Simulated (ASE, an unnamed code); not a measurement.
One thermal frame of Li (bcc), cell Li54, started from the crystal [in the CHGNet run: it stayed crystalline; mean temperature 295 K (target 300 K); density 0.55 g/cm³], 300 K, computed in the unnamed code (plane waves, PAW) at several levels on the same positions and k-sampling (one point, (1/4, 1/4, 1/4)); no spin polarisation or spin-orbit coupling.

The frame comes from MD with CHGNet (ASE). The base level is PBE (cutoff 420 eV), whose static pressure on this k-sampling is 0.1 GPa. On the run's last frame a denser k-mesh moved the forces by 0.013 eV/Å rms, the static pressure by -0.02 GPa and the free energy by -11 meV/atom, which is about how far such values are converged. CHGNet's forces on these frames are only 0.81 times the DFT ones, so the atoms are displaced more than DFT's own dynamics would at this temperature. That check is the base level's. Differences between levels on one k-sampling err less than the absolute values. Cutoffs of the other levels: 500 eV for r2SCAN, the files' default (420 eV for most) otherwise. Volume per atom 20.85 Å³.

```tsv
level	static pressure less the base's (GPa)	rms force change from the base (eV/Å)	cost
PBE	0	0	(base)
r2SCAN	+0.5	0.02	very roughly 120 core-seconds
```

The unnamed code is an electronic-structure program.
